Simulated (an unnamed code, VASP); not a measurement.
**Cross-check of RbHgCl3 between VASP and the unnamed code**

One calculation is typed for both programs; each brings its own data sets and cutoff. How far apart do they land? The cell is invented: As first built, before any earlier steps moved the atoms: it takes the CsHgCl3 structure with some of its atoms replaced by other elements, volume scaled by an estimate. It may not be a known or stable phase. The cell comes out of the VASP series on this material, whose earlier steps may have relaxed, scaled or displaced it; both programs get it as it stands.

Method: plane waves, with VASP 6.6.1 beside it; band structure at r2SCAN, in the unnamed code.

### 1. Set-up

The structure is trigonal, space group R3m (No. 160). Conventional cell: a = 7.460 Å, b = 7.460 Å, c = 9.118 Å, α = 90.00°, β = 90.00°, γ = 120.00°. Nearest to Hg lie 6 Cl at 2.63 to 2.64 Å. Nearest to Rb lie 12 Cl at 3.71 to 3.74 Å. Nearest to Cl lie 2 Hg at 2.63 to 2.64 Å and 4 Rb at 3.71 to 3.74 Å. As first built, before any earlier steps moved the atoms: sites of the CsHgCl3 structure (space group 160) filled with other elements, volume scaled by an estimate. Farther neighbours and most contacts between anions are not listed.

Structure file:

```xyz
5
Lattice="3.7300 2.1535 3.0392 -3.7300 2.1535 3.0392 0.0000 -4.3071 3.0392" Properties=species:S:1:pos:R:3 pbc="T T T"
Hg    0.0000    0.0000    4.7309
Rb    0.0000    0.0000    0.1114
Cl    0.0000    2.1383    3.1817
Cl    1.8518   -1.0692    3.1817
Cl   -1.8518   -1.0692    3.1817
```

### 2. VASP: band structure, r2SCAN

Levels along a path test the potential and the projectors away from the mesh points.

Lines of VASP's logs that name or quote its potential files are left out.

Contents of INCAR:

```
SYSTEM = RbHgCl3
PREC = Accurate
ENCUT = 400
EDIFF = 1E-06
NELM = 100
ISMEAR = 0
SIGMA = 0.05
LREAL = .FALSE.
ALGO = Normal
METAGGA = R2SCAN
LASPH = .TRUE.
NBANDS = 36
LORBIT = 11
LWAVE = .FALSE.
LCHARG = .FALSE.
KPAR = 2
```

Contents of POSCAR:

```
RbHgCl3
1.0
    3.7300234392      2.1535295486      3.0391947212
   -3.7300234392      2.1535295486      3.0391947212
    0.0000000000     -4.3070590972      3.0391947212
Hg Rb Cl
1 1 3
Direct
    0.5188776147      0.5188776147      0.5188776147
    0.0122231068      0.0122231068      0.0122231068
    0.5144568778      0.5144568778      0.0179855230
    0.5144568778      0.0179855230      0.5144568778
    0.0179855230      0.5144568778      0.5144568778
```

Contents of KPOINTS:

```
Automatic mesh
0
Gamma
4 4 4
0 0 0
```

Contents of KPOINTS_OPT:

```
Line mode
16
Line-mode
Reciprocal
  0.00000000   0.00000000   0.00000000 GAMMA
  0.49930507  -0.50069493   0.49930507 P

  0.49930507  -0.50069493   0.49930507 P
  0.50000000  -0.50000000   0.50000000 Z

  0.50000000  -0.50000000   0.50000000 Z
  0.49861014   0.49861014   0.49861014 Q

  0.49861014   0.49861014   0.49861014 Q
  0.00000000   0.00000000   0.00000000 GAMMA

  0.00000000   0.00000000   0.00000000 GAMMA
  0.50000000  -0.50000000   0.00000000 F

  0.50000000  -0.50000000   0.00000000 F
  0.50069493  -0.49930507  -0.49930507 P1

  0.50069493  -0.49930507  -0.49930507 P1
  0.50138986  -0.49861014  -0.49861014 Q1

  0.50138986  -0.49861014  -0.49861014 Q1
  0.50000000   0.00000000   0.00000000 L

  0.50000000   0.00000000   0.00000000 L
  0.50000000  -0.50000000   0.50000000 Z
```

PAW data sets: Hg, Rb_sv and Cl (PBE family, release 64).

Run with:

```
> mpirun -np 2 vasp_std
```

Numbers of over 12 decimals in the logs are rounded to 6 here.

What it wrote:

```text
[banner, memory and clock lines left out]
running    2 mpi-ranks, on    1 nodes
 distrk:  each k-point on    1 cores,    2 groups
 distr:  one band on    1 cores,    1 groups

 POSCAR found type information on POSCAR HgRbCl
 POSCAR found :  3 types and       5 ions
|                                                                             |
|               ----> ADVICE to this user running VASP <----                  |
|                                                                             |
|     You enforced a specific xc type in the INCAR file but a different       |
|     [... a line on the potential file left out ...]
|     I HOPE YOU KNOW WHAT YOU ARE DOING!                                     |
|                                                                             |

 LDA part: xc-table for (None), standard interpolation
 POSCAR, INCAR and KPOINTS ok, starting setup
 FFT: planning ... GRIDC
 FFT: planning ... GRID_SOFT
 FFT: planning ... GRID
 WAVECAR not read
 entering main loop
       N       E                     dE             d eps       ncg     rms          rms(c)
DAV:   1     0.161074440866E+03    0.16107E+03   -0.16742E+04   936   0.865E+02
DAV:   2    -0.833300066171E+02   -0.24440E+03   -0.23264E+03  1140   0.216E+02
DAV:   3    -0.100922630198E+03   -0.17593E+02   -0.17486E+02  1260   0.579E+01
DAV:   4    -0.101240381070E+03   -0.31775E+00   -0.31713E+00  1356   0.702E+00
DAV:   5    -0.101244336704E+03   -0.39556E-02   -0.39556E-02  1180   0.645E-01    0.103E+01
DAV:   6    -0.881475156109E+02    0.13097E+02   -0.52199E+00  1240   0.220E+01    0.118E+01
DAV:   7    -0.881198209008E+02    0.27695E-01   -0.68800E-01  1120   0.419E+00    0.842E+00
DAV:   8    -0.881286575353E+02   -0.88366E-02   -0.12801E-01   988   0.218E+00    0.179E+00
DAV:   9    -0.881328875048E+02   -0.42300E-02   -0.28204E-02  1100   0.937E-01    0.350E-01
DAV:  10    -0.881337599454E+02   -0.87244E-03   -0.32440E-03  1116   0.298E-01    0.170E-01
DAV:  11    -0.881340623473E+02   -0.30240E-03   -0.43556E-04  1024   0.129E-01    0.636E-02
DAV:  12    -0.881341172112E+02   -0.54864E-04   -0.12468E-04  1096   0.855E-02    0.470E-02
DAV:  13    -0.881341221705E+02   -0.49593E-05   -0.77879E-06  1272   0.144E-02    0.140E-02
DAV:  14    -0.881341222438E+02   -0.73272E-07   -0.33262E-07   664   0.306E-03
   1 F= -.88134122E+02 E0= -.88133130E+02  d E =-.198516E-02
 Start KPOINTS_OPT (optional k-point list driver)
k-point batch [1-13\144]
       N       E                     dE             ncg
DAV:   1    -0.489564969767E+03   -0.73194E+04      936
DAV:   2    -0.369986011396E+04   -0.32103E+04     1152
DAV:   3    -0.391444962744E+04   -0.21459E+03     1280
DAV:   4    -0.391797481904E+04   -0.35252E+01     1348
DAV:   5    -0.391804842308E+04   -0.73604E-01     1192
DAV:   6    -0.391805015662E+04   -0.17335E-02     1348
DAV:   7    -0.391805017187E+04   -0.15245E-04     1188
DAV:   8    -0.391805017205E+04   -0.18468E-06      956
[...]
k-point batch [144-144\144]
       N       E                     dE             ncg
DAV:   1     0.110815263228E+05   -0.11861E+04       72
DAV:   2     0.108364111098E+05   -0.24512E+03       92
DAV:   3     0.108204417529E+05   -0.15969E+02       88
DAV:   4     0.108200194617E+05   -0.42229E+00      104
DAV:   5     0.108200117044E+05   -0.77573E-02       92
DAV:   6     0.108200115207E+05   -0.18373E-03      112
DAV:   7     0.108200115191E+05   -0.16552E-05       76
DAV:   8     0.108200115190E+05   -0.19811E-07       72
```

Hardware: 2 MPI ranks of Intel Xeon Platinum 8375C at 2.90GHz (Ice Lake), shared host.

Parts of OUTCAR (step 2):

```text
ion  position               nearest neighbor table
   1  0.519  0.519  0.519-   3 2.63   4 2.63   5 2.63   3 2.64   4 2.64   5 2.64   2 4.50   2 4.55
                             2 4.55   2 4.55   2 4.59   2 4.59   2 4.59   2 4.62
   2  0.012  0.012  0.012-   3 3.71   4 3.71   5 3.71   5 3.73   4 3.73   5 3.73   4 3.73   3 3.73
                             3 3.73   3 3.74   5 3.74   4 3.74   1 4.50   1 4.55   1 4.55   1 4.55
   3  0.514  0.514  0.018-   1 2.63   1 2.64   2 3.71   2 3.73   2 3.73   2 3.74
   4  0.514  0.018  0.514-   1 2.63   1 2.64   2 3.71   2 3.73   2 3.73   2 3.74
   5  0.018  0.514  0.514-   1 2.63   1 2.64   2 3.71   2 3.73   2 3.73   2 3.74

  LATTYP: Found a trigonal (rhomboedric) cell.
 ALAT       =     5.2713814717
 COS(alpha) =    -0.0013917959

 Subroutine GETGRP returns: Found  6 space group operations
 (whereof  6 operations were pure point group operations)

The static configuration has the point symmetry C_3v.

 Found     13 irreducible k-points:

   k-points           NKPTS =     13   k-points in BZ     NKDIM =     13   number of bands    NBANDS=     36

   dimension x,y,z NGX =    36 NGY =   36 NGZ =   36
   dimension x,y,z NGXF=    72 NGYF=   72 NGZF=   72

   ENCUT  =  400.0 eV  29.40 Ry    5.42 a.u.   8.60  8.60  8.60*2*pi/ulx,y,z

   NELECT =      42.0000    total number of electrons

 k-points in reciprocal lattice and weights: Automatic mesh
   0.00000000  0.00000000  0.00000000       0.016
   0.25000000  0.00000000 -0.00000000       0.094
   0.50000000  0.00000000 -0.00000000       0.047
   0.25000000  0.25000000 -0.00000000       0.094
   0.50000000  0.25000000  0.00000000       0.188
  -0.25000000  0.25000000  0.00000000       0.094
   0.50000000  0.50000000 -0.00000000       0.047
   0.25000000  0.25000000  0.25000000       0.031
   0.50000000  0.25000000  0.25000000       0.094
  -0.25000000  0.25000000  0.25000000       0.094
   0.50000000  0.50000000  0.25000000       0.094
  -0.25000000  0.50000000  0.25000000       0.094
   0.50000000  0.50000000  0.50000000       0.016

 average (electrostatic) potential at core
       1 -47.4833       2 -42.1427       3 -97.5822       4 -97.5822       5 -97.5822

 E-fermi :  -0.0983

 k-point     1 :       0.0000    0.0000    0.0000
  band No.  band energies     occupation
    ...
     18      -1.8364      2.00000
     19      -1.6605      2.00000
     20      -1.6605      2.00000
     21      -1.6561      2.00000
     22      -0.3008      2.00000
     23       4.9556      0.00000
     24       6.3895      0.00000
     25       6.3895      0.00000
     26       7.7874      0.00000
     27       7.7943      0.00000
    ...

 k-point     2 :       0.2500    0.0000   -0.0000
  band No.  band energies     occupation
    ...
     17      -1.9198      2.00000
     18      -1.8356      2.00000
     19      -1.8327      2.00000
     20      -1.6983      2.00000
     21      -1.6950      2.00000
     22       1.2037      0.00000
     23       5.6101      0.00000
     24       6.7942      0.00000
     25       6.9310      0.00000
     26       7.9902      0.00000
    ...

 k-point     3 :       0.5000    0.0000   -0.0000
  band No.  band energies     occupation
    ...
     17      -1.9966      2.00000
     18      -1.7896      2.00000
     19      -1.7875      2.00000
     20      -1.7797      2.00000
     21      -1.7717      2.00000
     22       2.9132      0.00000
     23       6.6174      0.00000
     24       7.2100      0.00000
     25       7.6286      0.00000
     26       8.2734      0.00000
    ...

  Total        0.3612283      0.3612281      0.3967097     -0.0000000      0.0000000      0.0000000
  in kB        3.9511193      3.9511175      4.3392156     -0.0000000      0.0000000      0.0000000
  external PRESSURE =       4.0804841 kB  Pullay stress =       0.0000000 kB

  energy-cutoff  :      400.00
  volume of cell :      146.48
      direct lattice vectors                 reciprocal lattice vectors
     3.730023439  2.153529549  3.039194721     0.134047415  0.077392329  0.109678176
    -3.730023439  2.153529549  3.039194721    -0.134047415  0.077392329  0.109678176
     0.000000000 -4.307059097  3.039194721     0.000000000 -0.154784657  0.109678176

 POSITION                                       TOTAL-FORCE (eV/Angst)
 -----------------------------------------------------------------------------------
      0.00000      0.00000      4.73091         0.000000     -0.000000     -0.006412
      0.00000      0.00000      0.11145         0.000000     -0.000000      0.016237
      0.00000      2.13833      3.18173         0.000000      0.025137     -0.003275
      1.85185     -1.06917      3.18173         0.021769     -0.012568     -0.003275
     -1.85185     -1.06917      3.18173        -0.021769     -0.012568     -0.003275
 -----------------------------------------------------------------------------------
    total drift:                                0.000000      0.000000     -0.000840

  FREE ENERGIE OF THE ION-ELECTRON SYSTEM (eV)
  ---------------------------------------------------
  free  energy   TOTEN  =       -88.1341222438 eV

  energy  without entropy=      -88.1321370867  energy(sigma->0) =      -88.13312967

 total charge
# of ion       s       p       d       tot
------------------------------------------
    1        0.536   0.290   9.488  10.315
    2        1.934   5.411   0.009   7.354
    3        1.608   3.535   0.000   5.143
    4        1.608   3.535   0.000   5.143
    5        1.608   3.535   0.000   5.143
--------------------------------------------------
tot          7.296  16.306   9.497  33.099

[... 3 further parts left out ...]
```

Spin-orbit coupling is off here; with elements this heavy it splits and shifts levels by tenths of an eV or more.

(Continued in part 2 of 2.)

[Lines on the potential files, build, host, timing and source positions are cut from VASP's logs without a mark.]

[Logs are printed without paths, hosts, clocks, repeated set-up lines and the standing remarks that a program may print on its own settings, such as how far it seeks lower states.]

[Hosts, paths, dates, database ids (printed as entryN), source tags and the programs' standing remarks are cut or masked in the printed files.]
